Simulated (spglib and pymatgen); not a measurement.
## Ta5Ge3: one structure

Data:

```xyz
16
Lattice="-5.0567 5.0567 2.5809 5.0567 -5.0567 2.5809 5.0567 5.0567 -2.5809" Properties=species:S:1:pos:R:3 pbc="T T T"
Ta     2.2582     0.7561     0.0000
Ta     2.7985     4.3006     2.5809
Ta     4.3006    -2.7985     2.5809
Ta     0.7561     7.8551     0.0000
Ta     2.2582    -0.7561     2.5809
Ta     2.7985     5.8127     0.0000
Ta     4.3006     2.7985     0.0000
Ta     0.7561     2.2582     2.5809
Ta     0.0000     5.0566     1.2905
Ta     5.0567     0.0000     1.2905
Ge     6.7415     1.6849     0.0000
Ge    -1.6849     3.3718     2.5809
Ge     3.3718     1.6849     2.5809
Ge     1.6849     3.3718     0.0000
Ge     0.0000     0.0000     1.2905
Ge     0.0000     0.0000     3.8714
```

### Question
Reduce this cell to its standard setting and name the space group.

### Answer
Tetragonal, point group 4/mmm, Pearson symbol tI32; the primitive cell holds 16 atoms. Sites, in one of the equivalent choices of origin:

Space group I4/mcm (No. 140); a = 10.1133 Å, b = 10.1133 Å, c = 5.1618 Å, α = 90.00°, β = 90.00°, γ = 90.00°

```csv
atom,site,symmetry,x,y,z
Ta,16k,m..,0.0748,0.2233,0.0000
Ta,4b,-42m,0.0000,0.5000,0.2500
Ge,8h,m.2m,0.3334,0.1666,0.0000
Ge,4a,422,0.0000,0.0000,0.2500
```

Structure: Materials Project mp-17615, relaxed with DFT. By spglib and pymatgen, symprec 0.01 Å.
